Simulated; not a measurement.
Input file for the program: R-r2SCAN/def2-TZVPP on ClHSeTe (SMILES Cl[Te][SeH]), a point of a torsion scan. Elements past Kr take the def2 small-core potentials; no spin–orbit coupling.

Input for the program:
```yaml
crystal:
  periodic: [false, false, false]
  atoms:
    - {symbol: Cl, position_ang: [1.98894662, -0.83551236, 0.29054085]}
    - {symbol: Te, position_ang: [0.91057176, 1.16810684, -0.23135700]}
    - {symbol: Se, position_ang: [-1.43680834, 0.45143540, 0.34252855]}
    - {symbol: H, position_ang: [-1.05988932, -0.47854836, 1.37443271]}
basis:
  gaussian:
    orbitals: def2-TZVPP
hamiltonian:
  xc: {name: r2SCAN}
scf: {lower_state_search: off}
```

The head of its log:

```
WARN dft: RAYON_NUM_THREADS=1 ignored (pool sized by the plan → 1); use --threads N
Functional definition: r2SCAN
these checks for a lower state are left out or cut short: stability, starts, cluster_reference, orbital_swaps, neighbouring_geometries, increment
integrals: 0.09 GiB planned
1126 factors; their error is unknown
mean field: 0.52 GiB planned
mean field evaluation 1: about -85184.3440 eV, gradient 1.6e1 eV
mean field evaluation 2: about -85182.7956 eV, gradient 2.8e1 eV
```

Task: Give the final energy of this run.

Result: -3130.4872 hartree.
